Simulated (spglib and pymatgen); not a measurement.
```cif
data_La2P6Zn6
_chemical_formula_sum 'La2 Zn6 P6'
_space_group_name_H-M_alt 'P63/mmc'
_space_group_IT_number 194
_space_group_name_Hall '-P 6c 2c'
_cell_length_a 4.04901
_cell_length_b 4.04901
_cell_length_c 20.18381
_cell_angle_alpha 90.000
_cell_angle_beta 90.000
_cell_angle_gamma 120.000
loop_
_atom_site_label
_atom_site_type_symbol
_atom_site_symmetry_multiplicity
_atom_site_Wyckoff_symbol
_atom_site_fract_x
_atom_site_fract_y
_atom_site_fract_z
_atom_site_occupancy
La1 La 2 a 0.00000 0.00000 0.00000 1
Zn1 Zn 2 d 0.66667 0.33333 0.25000 1
Zn2 Zn 4 f 0.33333 0.66667 0.13116 1
P1 P 4 f 0.66667 0.33333 0.08964 1
P2 P 2 c 0.33333 0.66667 0.25000 1
```

Describe the stacking of atomic layers parallel to (001) and the surface mesh of an ideal cut.

Surface mesh 4.049 Å × 4.049 Å, angle 120.0°, area 14.20 Å². The stacking repeats (up to a lateral shift) every 20.184 Å. Layers (atoms within 0.1 Å grouped), per mesh:

```tsv
layer	height (Å)	atoms	gap to next (Å)
1	0.00	P Zn	2.40
2	2.40	Zn	0.84
3	3.24	P	1.81
4	5.05	La	1.81
5	6.86	P	0.84
6	7.69	Zn	2.40
7	10.09	P Zn	2.40
8	12.49	Zn	0.84
9	13.33	P	1.81
10	15.14	La	1.81
11	16.95	P	0.84
12	17.79	Zn	2.40
```

The structure is the DFT-relaxed one (GGA, GGA+U or r2SCAN) of Materials Project entry mp-1211229. Analysis: spglib and pymatgen, 0.01 Å.
